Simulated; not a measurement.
Input (HF/3-21G): The .json file is the Basis Set Exchange's 3-21G.

Input for the program:
```yaml
crystal:
  periodic: [false, false, false]
  atoms:
    - {symbol: Al, position_ang: [-0.00000000, -0.00000000, -0.68384703]}
    - {symbol: F, position_ang: [0.00000000, 0.00000000, 0.98777904]}
basis:
  gaussian:
    orbitals: 3-21G.json
hamiltonian:
  xc: {name: HF}
relax: {f_tol: 0.003, max_steps: 120}
```

Output:

```
WARN dft: RAYON_NUM_THREADS=1 ignored (pool sized by the plan → 1); use --threads N
Functional definition: HF
integrals: 0.00 GiB planned
256 factors; integrals over basis functions are off by at most 1.5e-4 eV
mean field: 0.04 GiB planned
mean field evaluation 1: about -9238.2278 eV, gradient 3.0e1 eV
mean field evaluation 2: about -9238.2314 eV, gradient 3.0e1 eV
mean field evaluation 4: about -9239.8722 eV, gradient 1.1e0 eV
mean field evaluation 8: about -9239.8795 eV, gradient 7.3e-4 eV
mean field -9239.87947954 eV, -339.5593078579 hartree, gradient 1.3e-5 eV, S^2 0.000000; 0 other end points of the search recorded, 0 dependent functions left out
the calculation of the forces begins
reference -9239.87947954 eV, -339.5593078579 hartree; 11, 11 occupied and 11, 11 virtual orbitals, 256 factors
relax step   1: F+E_penalty+E_count = -9239.87947954 eV  Δ(F+E_penalty+E_count) = +0.000e0 eV  max|allowed force component| = 3.310e-1 eV/Å  Δτ_max = 0.0000 Å  (24 SCF iters, accepted)
these checks for a lower state are left out or cut short: starts, cluster_reference, orbital_swaps, neighbouring_geometries, increment
integrals: 0.00 GiB planned
256 factors; integrals over basis functions are off by at most 1.5e-4 eV
mean field: 0.04 GiB planned
mean field evaluation 16: about -9239.8807 eV, gradient 5.5e-5 eV
mean field -9239.88072720 eV, -339.5593537083 hartree, gradient 5.5e-5 eV, S^2 0.000000; 0 other end points of the search recorded, 0 dependent functions left out
the calculation of the forces begins
reference -9239.88072720 eV, -339.5593537083 hartree; 11, 11 occupied and 11, 11 virtual orbitals, 256 factors
relax step   2: F+E_penalty+E_count = -9239.88072720 eV  Δ(F+E_penalty+E_count) = -1.248e-3 eV  max|allowed force component| = 1.820e-1 eV/Å  Δτ_max = 0.0024 Å  (21 SCF iters, accepted)
these checks for a lower state are left out or cut short: starts, cluster_reference, orbital_swaps, neighbouring_geometries, increment
integrals: 0.00 GiB planned
256 factors; integrals over basis functions are off by at most 1.5e-4 eV
mean field: 0.04 GiB planned
mean field -9239.88125504 eV, -339.5593731062 hartree, gradient 5.4e-5 eV, S^2 0.000000; 0 other end points of the search recorded, 0 dependent functions left out
the calculation of the forces begins
reference -9239.88125504 eV, -339.5593731062 hartree; 11, 11 occupied and 11, 11 virtual orbitals, 256 factors
relax step   3: F+E_penalty+E_count = -9239.88125504 eV  Δ(F+E_penalty+E_count) = -5.278e-4 eV  max|allowed force component| = 3.617e-3 eV/Å  Δτ_max = 0.0029 Å  (21 SCF iters, accepted)
these checks for a lower state are left out or cut short: starts, cluster_reference, orbital_swaps, neighbouring_geometries, increment
integrals: 0.00 GiB planned
256 factors; integrals over basis functions are off by at most 1.5e-4 eV
mean field: 0.04 GiB planned
mean field -9239.88125524 eV, -339.5593731136 hartree, gradient 2.3e-5 eV, S^2 0.000000; 0 other end points of the search recorded, 0 dependent functions left out
the calculation of the forces begins
reference -9239.88125524 eV, -339.5593731136 hartree; 11, 11 occupied and 11, 11 virtual orbitals, 256 factors
relax step   4: F+E_penalty+E_count = -9239.88125524 eV  Δ(F+E_penalty+E_count) = -2.027e-7 eV  max|allowed force component| = 3.413e-4 eV/Å  Δτ_max = 0.0001 Å  (13 SCF iters, accepted)
integrals: 0.00 GiB planned
256 factors; integrals over basis functions are off by at most 1.5e-4 eV
mean field: 0.04 GiB planned
mean field evaluation 32: about -9238.2515 eV, gradient 2.9e1 eV
mean field -9239.88125524 eV, -339.5593731136 hartree, gradient 2.3e-5 eV, S^2 0.000000; 1 other end points of the search recorded, 0 dependent functions left out
the calculation of the forces begins
reference -9239.88125524 eV, -339.5593731136 hartree; 11, 11 occupied and 11, 11 virtual orbitals, 256 factors
Total energy: -9239.88125524 eV, -339.5593731136 hartree
Atom 0 at     0.000000    -0.000000    -0.678537 Å, force    -0.000000     0.000000     0.000341 eV/Å
Atom 1 at    -0.000000     0.000000     0.982469 Å, force     0.000000    -0.000000    -0.000341 eV/Å
Dipole moment:    -0.000000     0.000000    -0.210157 e Å
```
